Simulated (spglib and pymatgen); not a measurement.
**CaZnF$_{4}$ structure problem**

Space group I4₁/a, origin choice 1 (No. 88); a = b = 5.2606 Å, c = 10.9976 Å, α = β = γ = 90.00°

```json
[
 {"atom": "Ca", "site": "4a", "symmetry": "-4..", "x": "0.0000", "y": "0.0000", "z": "0.0000"},
 {"atom": "Zn", "site": "4b", "symmetry": "-4..", "x": "0.0000", "y": "0.0000", "z": "0.5000"},
 {"atom": "F", "site": "16f", "symmetry": "1", "x": "0.2407", "y": "0.3206", "z": "0.0896"}
]
```

**Question.** Which reflections appear in the electron diffraction pattern down [1 -1 0]?

**Answer.** one of each Friedel pair, out to 0.83 1/Å (kinematic intensities, thin crystal, no double diffraction; above 0.5 % of the strongest):

```csv
hkl,g (1/Å),d (Å),I (%)
112,0.325,3.081,100
1 1 -2,0.325,3.081,100
004,0.364,2.749,22
114,0.452,2.211,20
1 1 -4,0.452,2.211,20
220,0.538,1.860,100
116,0.608,1.644,34
1 1 -6,0.608,1.644,34
224,0.649,1.541,12
2 2 -4,0.649,1.541,12
008,0.727,1.375,15
118,0.776,1.289,13
1 1 -8,0.776,1.289,13
332,0.827,1.210,15
3 3 -2,0.827,1.210,15
```

Coordinates from mp-5104 of the Materials Project (computed, not measured). Analysis: spglib and pymatgen, 0.01 Å.
